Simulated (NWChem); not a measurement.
```tsv
	SMILES	formula	geometry optimised at
A	C[Si](O)(O)F	CH5FO2Si	PBE0/def2-SVP
B	O=C=N[SiH2]C#C	C3H3NOSi	PBE0/def2-SVP
C	[Si@H](F)(O)CO	CH5FO2Si	PBE0/def2-SVP
D	N#CC1=C[SiH2]O1	C3H3NOSi	PBE0/def2-SVP
```

Rank by dipole moment, lowest first, as NWChem gives it at PBE/def2-TZVP. Flexible species stand in one conformer each, which need not be the lowest.

A (1.17 D), C (1.82 D), B (2.21 D), D (4.40 D)
